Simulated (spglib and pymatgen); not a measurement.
# Tb2InNi2 in Cmmm

Space group Cmmm (No. 65); a = 3.861 Å, b = 14.197 Å, c = 3.705 Å, α = β = γ = 90.00°

```csv
atom,site,symmetry,x,y,z
Tb,4j,m2m,0.5000,0.1373,0.5000
In,2a,mmm,0.0000,0.0000,0.0000
Ni,4i,m2m,0.0000,0.2004,0.0000
```

All In atoms are moved by 0.15 Å along [100], the rest is kept.

Q: Which space group has the crystal after this change?

A: Orthorhombic, point group mm2 (order 4, from 8), Pearson symbol oS10. (No energy is implied.) Sites in one of the equivalent settings:

Space group Amm2 (No. 38); a = 3.705 Å, b = 14.197 Å, c = 3.861 Å, α = 90.00°, β = 90.00°, γ = 90.00°

| atom | site | symmetry | x | y | z |
|---|---|---|---|---|---|
| Tb | 4e | m.. | 0.5000 | 0.1373 | 0.5000 |
| In | 2a | mm2 | 0.0000 | 0.0000 | 0.0389 |
| Ni | 4d | m.. | 0.0000 | 0.2004 | 0.0000 |

The structure is the DFT-relaxed one (GGA, GGA+U or r2SCAN) of Materials Project entry mp-1068164. Worked out with spglib and pymatgen to 0.01 Å.
